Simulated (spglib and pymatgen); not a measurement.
ZrMnSi structure problem

Given:

```xyz
12
Lattice="6.6737 0.0000 0.0000 0.0000 3.8054 0.0000 0.0000 0.0000 7.7180" Properties=species:S:1:pos:R:3 pbc="T T T"
Zr     0.2112     0.9514     1.3618
Zr     6.4626     2.8541     6.3562
Zr     3.1257     2.8541     5.2207
Zr     3.5480     0.9514     2.4972
Mn     5.7782     2.8541     3.4086
Mn     0.8955     0.9514     4.3094
Mn     4.2324     0.9514     7.2675
Mn     2.4413     2.8541     0.4504
Si     5.0823     0.9514     4.8416
Si     1.5915     2.8541     2.8763
Si     4.9284     2.8541     0.9827
Si     1.7454     0.9514     6.7353
```

**Question.** Find the space group, the conventional cell and the occupied Wyckoff positions.

**Answer.** Orthorhombic, point group mmm, Pearson symbol oP12; the primitive cell holds 12 atoms. Sites, in one of the equivalent choices of origin:

Space group Pnma (No. 62); a = 6.674 Å, b = 3.805 Å, c = 7.718 Å, α = 90.00°, β = 90.00°, γ = 90.00°

```csv
atom,site,symmetry,x,y,z
Zr,4c,.m.,0.0316,0.2500,0.1764
Mn,4c,.m.,0.1342,0.2500,0.5584
Si,4c,.m.,0.2385,0.7500,0.3727
```

Coordinates from mp-22227 of the Materials Project (computed, not measured). (spglib and pymatgen; tolerance 0.01 Å.)
